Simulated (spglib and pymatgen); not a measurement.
Space group Cc (No. 9); a = 5.1037 Å, b = 10.5471 Å, c = 10.8823 Å, α = γ = 90.00°, β = 93.75°

```csv
atom,site,symmetry,x,y,z
Mn,4a,1,0.2875,0.7279,0.0241
Mn,4a,1,0.0063,0.1002,0.2461
P,4a,1,0.3091,0.2531,0.3056
P,4a,1,0.2023,0.2465,0.7251
P,4a,1,0.2177,0.4447,0.2241
P,4a,1,0.3181,0.0502,0.7886
P,4a,1,0.0816,0.0721,0.0489
P,4a,1,0.4884,0.6156,0.4583
P,4a,1,0.0921,0.3800,0.0343
P,4a,1,0.4768,0.0819,0.9834
```

Task: How many optical modes are there at Γ, of which symmetry, and which show in IR and Raman spectra?

Result: Point group m, 20 atoms in the primitive cell, 60 modes. Γ = 30A' + 30A''. Acoustic: 2A' + A''. IR active: 28A' + 29A''. Raman active: 28A' + 29A''. Silent: none. (Labels as in phonopy's character tables, standard setting.)

Task: State what symmetry allows for the dielectric, piezoelectric and elastic tensors.

Result: 
| Property | Value |
|---|---|
| Point group | m |
| Centre of inversion | no |
| Chiral (Sohncke) group | no |
| Spontaneous polarisation | allowed, components x, z |
| Dielectric tensor | 4 independent; non-zero ε11, ε22, ε33, ε13 |
| Piezoelectric tensor | 10 independent; non-zero d11, d12, d13, d15, d24, d26, d31, d32, d33, d35 |
| Elastic tensor | 13 independent; non-zero C11, C12, C13, C15, C22, C23, C25, C33, C35, C44, C46, C55, C66 |

(Cartesian frame: b along y, a along x; Voigt indices.)

Structure: Materials Project mp-1105127, relaxed with DFT. Analysis: spglib and pymatgen, 0.01 Å.
